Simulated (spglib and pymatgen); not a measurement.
Ba(Sb3Ru)4 structure problem

```cif
data_Ba2Ru8Sb24
_chemical_formula_sum 'Ba2 Sb24 Ru8'
_space_group_name_H-M_alt 'Im-3'
_space_group_IT_number 204
_space_group_name_Hall '-I 2 2 3'
_cell_length_a 9.38076
_cell_length_b 9.38076
_cell_length_c 9.38076
_cell_angle_alpha 90.000
_cell_angle_beta 90.000
_cell_angle_gamma 90.000
loop_
_atom_site_label
_atom_site_type_symbol
_atom_site_symmetry_multiplicity
_atom_site_Wyckoff_symbol
_atom_site_fract_x
_atom_site_fract_y
_atom_site_fract_z
_atom_site_occupancy
Ba1 Ba 2 a 0.00000 0.00000 0.00000 1
Sb1 Sb 24 g 0.00000 0.34448 0.15991 1
Ru1 Ru 8 c 0.25000 0.25000 0.25000 1
```

Question: Compute the powder pattern for neutron radiation (λ = 1.5401 Å).

Answer: Simulated powder pattern, neutron, λ = 1.5401 Å (kinematic, ideal powder, no thermal factors, coherent scattering alone; the 30 strongest lines at most, above 1 %, up to 2θ = 90°):

| 2θ (°) | d (Å) | I/Imax (%) | hkl |
|---|---|---|---|
| 18.90 | 4.690 | 14 | (200) |
| 26.85 | 3.317 | 15 | (220) |
| 30.09 | 2.966 | 100 | (301)+(310) |
| 33.04 | 2.708 | 2.9 | (222) |
| 35.77 | 2.507 | 46 | (312)+(321) |
| 38.34 | 2.345 | 6.9 | (400) |
| 40.76 | 2.211 | 5.7 | (330)+(411) |
| 43.07 | 2.098 | 60 | (402)+(420) |
| 45.29 | 2.000 | 10.0 | (332) |
| 47.43 | 1.915 | 72 | (422) |
| 49.49 | 1.840 | 48 | (431)+(501) |
| 55.34 | 1.658 | 2.0 | (440) |
| 57.19 | 1.609 | 22 | (530)+(433) |
| 59.01 | 1.563 | 8.9 | (600)+(442) |
| 60.80 | 1.522 | 9.7 | (523)+(532) |
| 62.55 | 1.483 | 26 | (620)+(602) |
| 65.98 | 1.414 | 23 | (622) |
| 67.66 | 1.383 | 46 | (613)+(631) |
| 69.32 | 1.354 | 23 | (444) |
| 70.96 | 1.327 | 18 | (543)+(534) |
| 72.59 | 1.301 | 16 | (604)+(640) |
| 74.20 | 1.277 | 4.4 | (633)+(712) |
| 75.80 | 1.254 | 8.4 | (642)+(624) |
| 77.39 | 1.232 | 31 | (730)+(703) |
| 80.54 | 1.191 | 21 | (723)+(732) |
| 82.10 | 1.173 | 9.3 | (800) |
| 85.21 | 1.138 | 37 | (644)+(820) |
| 86.75 | 1.121 | 19 | (653)+(635) |
| 88.30 | 1.106 | 76 | (660)+(822) |
| 89.84 | 1.090 | 38 | (743)+(831) |

The structure is the DFT-relaxed one (GGA, GGA+U or r2SCAN) of Materials Project entry mp-9976. Analysis: spglib and pymatgen, 0.01 Å.
